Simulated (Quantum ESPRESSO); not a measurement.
# How field gradients follow strain in K$_{2}$LiTlF$_{6}$ (Fm-3m)

```
CELL_PARAMETERS angstrom
      0.00000     4.26476     4.26476
      4.26476     0.00000     4.26476
      4.26476     4.26476     0.00000
ATOMIC_POSITIONS crystal
  K  0.75000 0.75000 0.75000
  K  0.25000 0.25000 0.25000
  Li 0.50000 0.50000 0.50000
  Tl 0.00000 0.00000 0.00000
  F  0.74328 0.25672 0.25672
  F  0.25672 0.74328 0.74328
  F  0.25672 0.74328 0.25672
  F  0.74328 0.25672 0.74328
  F  0.25672 0.25672 0.74328
  F  0.74328 0.74328 0.25672
```
The cell comes from the Materials Project (a computed structure). It is K2LiTlF6 in Fm-3m; whether this form has been observed was not checked. Stability against distortions was not tested.

Isotropic strain: all lattice vectors are scaled together, so the volume changes by about three times as much; fractional positions kept.

Method: field gradients by PBE PAW (JTH datasets; density from pw.x of a modified build of Quantum ESPRESSO, gradients reconstructed from it by a script), 22.5 Ha, k-mesh 5×5×5 through Γ. Values are those of the named site's first atom. Cores are frozen. Against all-electron runs on small test molecules, this scheme's |Vzz| missed by +10 % on K, +6 % on Li, −6 to +4 % (−29 % in KF) on F. Tl had no test against all-electron runs. Spin–orbit coupling is left out, a limit on Tl. Static lattice: thermal averaging is not included.

Unchanged cell: Vzz F (a.u.) = 1.085.

Q: How do these values move along the path (lattice scale factor: 0.98, 1.02)?

A: 
```csv
lattice scale factor,Vzz F (a.u.)
0.98,1.014
1,1.085
1.02,1.152
```
